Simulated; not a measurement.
We look at the energy of the reaction as written. Reaction: 1/4 cell B + 3/4 OH (gas) → cell A. The sign is products less reactants.

Cell A: a slab of TaN (rock salt, Fm-3m) cut along (100), 10 atoms, square cell of 3.12 Å (9.8 Å²), symmetry Cm within 0.02 Å, 9.4 Å thick under 16 Å of vacuum, in-plane vectors held at the crystal's; planes from bottom to top: TaN × 4 | O | H, its two faces unlike (dipole correction applied); added, foreign or displaced atoms, above the top plane: OH bound through O to 1 Ta at 1.93 Å; partly filled levels (a metallic host or states in the gap) with PBE; spin state with PBE: no moments, k-point mesh 9×9×1.
```yaml
crystal:
  lattice:
    - [3.12278, 0.00000, 0.00000]
    - [0.00000, 3.12278, 0.00000]
    - [0.00000, 0.00000, 25.74611]
  atoms:
    - { symbol: Ta, position: [0.99245, 0.99245, 0.31990] }
    - { symbol: N, position: [0.49270, 0.49270, 0.30512] }
    - { symbol: N, position: [0.99384, 0.99384, 0.40091] }
    - { symbol: Ta, position: [0.49366, 0.49366, 0.39736] }
    - { symbol: Ta, position: [0.99066, 0.99066, 0.48852] }
    - { symbol: N, position: [0.48977, 0.48977, 0.48393] }
    - { symbol: N, position: [0.99528, 0.99528, 0.57319] }
    - { symbol: Ta, position: [0.49643, 0.49643, 0.57503] }
    - { symbol: O, position: [0.49331, 0.49331, 0.65012] }
    - { symbol: H, position: [0.68635, 0.68635, 0.66842] }
```

Cell B: a slab of TaN (rock salt, Fm-3m) cut along (100), 34 atoms, square cell of 6.25 Å (39.0 Å²), symmetry Cm within 0.02 Å, 9.6 Å thick under 16 Å of vacuum, in-plane vectors held at the crystal's; planes from bottom to top: Ta4N4 × 4 | O | H, its two faces unlike (dipole correction applied); added, foreign or displaced atoms, above the top plane: OH bound through O to 1 Ta at 1.96 Å; partly filled levels (a metallic host or states in the gap) with PBE; spin state with PBE: no moments, k-point mesh 4×4×1.
```xyz
34
Lattice="6.2456 0.0000 0.0000 0.0000 6.2456 0.0000 0.0000 0.0000 25.7461" Properties=species:S:1:pos:R:3 pbc="T T T"
Ta     0.0247     0.0247     8.1543
N      1.5550     1.5550     7.7081
N      0.0715     0.0715    10.2367
Ta     1.6067     1.6067    10.1278
Ta    -0.0604    -0.0604    12.4980
N      1.4899     1.4899    12.3633
N     -0.0139    -0.0139    14.6913
Ta     1.6238     1.6238    14.7672
Ta     0.0560     3.1205     8.1726
N      1.5859     4.6975     7.8326
N     -0.1049     3.0181    10.2664
Ta     1.4738     4.6024    10.1565
Ta     0.0850     3.2176    12.4900
N      1.6701     4.7830    12.3728
N     -0.0467     3.0909    14.7498
Ta     1.5435     4.6188    14.4783
Ta     3.1205     0.0560     8.1726
N      4.6975     1.5859     7.8326
N      3.0181    -0.1049    10.2664
Ta     4.6024     1.4738    10.1565
Ta     3.2176     0.0850    12.4900
N      4.7830     1.6701    12.3728
N      3.0909    -0.0467    14.7498
Ta     4.6188     1.5435    14.4783
Ta     3.0873     3.0873     8.1841
N      4.6844     4.6844     7.9180
N      3.1873     3.1873    10.3228
Ta     4.7504     4.7504    10.2044
Ta     3.0416     3.0416    12.5968
N      4.5945     4.5945    12.4164
N      3.1570     3.1570    14.9532
Ta     4.6306     4.6306    14.5025
O      1.5253     1.5253    16.7268
H      2.0906     2.0906    17.2738
```

Reference: an isolated OH molecule (doublet) in a box of 11 × 11 × 13 Å.

All numbers come from an electronic-structure code, plane waves with PAW, its PAW set soft_1, cutoff 420 eV, 500 eV for r2SCAN. The structures are at rest with PBE, within the held lattices; other levels are single points on them. Neutral cells; Fermi-Dirac smearing of at most 0.05 eV in the solids, energies taken to zero width. The lattices are those relaxed with PBE, so at other levels the solids can be strained, which adds to the spread. Larger cells are relaxed from a start prepared with the learned potential CHGNet, on a coarser mesh till forces fall under 0.03 eV/Å, which some starts already meet. A dispersion term (D3(BJ), or D4 for r2SCAN) was computed beside these levels and is taken off wherever the name lacks it. Space groups of crystals are read within 0.01 Å. Static lattices, no vibrational contributions. No structure search was made; lower ones may exist. The runs are scalar-relativistic, without spin-orbit coupling. No correction for cell size. The cells' k-point meshes differ in density, so the last digit is unsettled. Cell A has symmetry Cm within 0.02 Å and got no random move, so less symmetric positions, which may lie lower, weren't tried. Cell B has symmetry Cm within 0.02 Å and got no random move, so less symmetric positions, which may lie lower, weren't tried.

What is the computed value (r2SCAN)?

-3.23 eV, for 1/4 cell B + 3/4 OH (gas) → cell A.

How does the value move with the functional?


| Method | value (eV) | less r2SCAN |
|---|---|---|
| PBE | -3.23 | 0.00 |

The levels shown span only 0.00 eV, too little to tell them apart.
